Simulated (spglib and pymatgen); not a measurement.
```cif
data_Cu6La8Mo2O24
_chemical_formula_sum 'La8 Cu6 Mo2 O24'
_space_group_name_H-M_alt 'P21/m'
_space_group_IT_number 11
_space_group_name_Hall '-P 2yb'
_cell_length_a 6.93995
_cell_length_b 10.94718
_cell_length_c 7.99153
_cell_angle_alpha 90.000
_cell_angle_beta 90.079
_cell_angle_gamma 90.000
loop_
_space_group_symop_operation_xyz
  'x, y, z'
  '-x, -y, -z'
  '-x, y+1/2, -z'
  'x, -y+1/2, z'
loop_
_atom_site_label
_atom_site_type_symbol
_atom_site_symmetry_multiplicity
_atom_site_Wyckoff_symbol
_atom_site_fract_x
_atom_site_fract_y
_atom_site_fract_z
_atom_site_occupancy
La1 La 4 f 0.76240 0.00160 0.37000 1
La2 La 4 f 0.24880 0.50210 0.12050 1
Cu1 Cu 2 e 0.10980 0.25000 0.90920 1
Cu2 Cu 2 e 0.11560 0.25000 0.34330 1
Cu3 Cu 2 e 0.54410 0.25000 0.12670 1
Mo1 Mo 2 e 0.57920 0.25000 0.62240 1
O1 O 2 e 0.71540 0.25000 0.42380 1
O2 O 4 f 0.58020 0.07360 0.62350 1
O3 O 4 f 0.58430 0.08440 0.12550 1
O4 O 4 f 0.08400 0.08240 0.37180 1
O5 O 4 f 0.08500 0.08350 0.87760 1
O6 O 2 e 0.31180 0.25000 0.61970 1
O7 O 2 e 0.28990 0.75000 0.17590 1
O8 O 2 e 0.26260 0.25000 0.12500 1
```

Problem. Do the factor-group analysis of the Γ-point phonons.

Solution. Point group 2/m, 40 atoms in the primitive cell, 120 modes. Γ = 34Ag + 26Bg + 26Au + 34Bu. Acoustic: Au + 2Bu. IR active: 25Au + 32Bu. Raman active: 34Ag + 26Bg. Silent: none. (Labels as in phonopy's character tables, standard setting.)

Structure: Materials Project mp-554177, relaxed with DFT. (spglib and pymatgen; tolerance 0.01 Å.)
